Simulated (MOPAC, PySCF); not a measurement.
H4Si2, SMILES `[SiH2]=[SiH2]`, neutral singlet in the gas phase. 

Cartesian coordinates (Å):
SMILES: [SiH2]=[SiH2]
```xyz
6

Si    -1.0674     0.0027     0.1645
Si     1.0674    -0.0027    -0.1645
H     -1.8459    -1.2190    -0.1329
H     -1.8344     1.2395    -0.0981
H      1.8344    -1.2395     0.0981
H      1.8459     1.2190     0.1329
```
Charge 0, spin multiplicity 1.

All levels are single points at this geometry (B3LYP-D3(BJ)/def2-TZVP); Pople sets use spherical d functions. Orbital energies aren't observables, and empty levels follow the basis.

AM1 in MOPAC gives HOMO (eV) = -8.54.

Problem. Estimate the HOMO (eV) from each of these levels: B3LYP-D3(BJ)/def2-TZVP in PySCF; PBE-D3(BJ)/def2-TZVP in PySCF; B3LYP/6-31G* in PySCF; SVWN5/6-31G* in PySCF; HF/3-21G in PySCF.

Solution. 
```
level                            HOMO (eV)
-------------------------------  ---------
B3LYP-D3(BJ)/def2-TZVP in PySCF      -5.95
PBE-D3(BJ)/def2-TZVP in PySCF        -5.36
B3LYP/6-31G* in PySCF                -5.88
SVWN5/6-31G* in PySCF                -5.37
HF/3-21G in PySCF                    -7.78
```
